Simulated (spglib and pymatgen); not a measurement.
Space group Pnma (No. 62); a = 5.821 Å, b = 8.060 Å, c = 5.618 Å, α = 90.00°, β = 90.00°, γ = 90.00°

```csv
atom,site,symmetry,x,y,z
Pr,4c,.m.,0.4459,0.2500,0.4854
Sc,4b,-1,0.0000,0.0000,0.5000
O,8d,1,0.2016,0.0557,0.2007
O,4c,.m.,0.0378,0.2500,0.6051
```

Question: Generate every atomic position in the conventional cell.

Answer: 20 atoms, in fractional coordinates:

| atom | x | y | z |
|---|---|---|---|
| Pr | 0.0541 | 0.7500 | 0.9854 |
| Pr | 0.4459 | 0.2500 | 0.4854 |
| Pr | 0.5541 | 0.7500 | 0.5146 |
| Pr | 0.9459 | 0.2500 | 0.0146 |
| Sc | 0.0000 | 0.0000 | 0.5000 |
| Sc | 0.0000 | 0.5000 | 0.5000 |
| Sc | 0.5000 | 0.0000 | 0.0000 |
| Sc | 0.5000 | 0.5000 | 0.0000 |
| O | 0.2016 | 0.0557 | 0.2007 |
| O | 0.2016 | 0.4443 | 0.2007 |
| O | 0.2984 | 0.5557 | 0.7007 |
| O | 0.2984 | 0.9443 | 0.7007 |
| O | 0.7016 | 0.0557 | 0.2993 |
| O | 0.7016 | 0.4443 | 0.2993 |
| O | 0.7984 | 0.5557 | 0.7993 |
| O | 0.7984 | 0.9443 | 0.7993 |
| O | 0.0378 | 0.2500 | 0.6051 |
| O | 0.4622 | 0.7500 | 0.1051 |
| O | 0.5378 | 0.2500 | 0.8949 |
| O | 0.9622 | 0.7500 | 0.3949 |

Structure: Materials Project mp-559756, relaxed with DFT. Analysis: spglib and pymatgen, 0.01 Å.
